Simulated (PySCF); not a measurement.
Gas-phase reaction: 2 HCOOH + O2 → 2 H2O + 2 CO2

Computed with PySCF (xtb for GFN2) and rigid-rotor harmonic-oscillator thermochemistry at 1 bar. Table values come from the NASA 1993 polynomials. † marks an energy on the PBE0/def2-TZVP geometry and frequencies; other levels use their own. MP2 freezes the core. Open shells (unrestricted): O2 (multiplicity 3); the rest are closed-shell singlets. GFN2 has no spin-polarisation term. MP2 isn't extrapolated to the basis-set limit.

Levels: a) PBE0/def2-SVP†; b) PBE0/def2-QZVP†; c) ωB97X-V/def2-TZVP†; d) MP2/def2-SVP†; e) GFN2-xTB.

Q: Order the levels by the distance of their ΔH°(298 K) from the table for this reaction, closest first.

A: d (+7 kJ), b (+42 kJ), c (+62 kJ), a (+99 kJ), e (-243 kJ)

The table gives -514 kJ. The order holds for this reaction alone, and for the 1993 entries, some of which have been revised since.
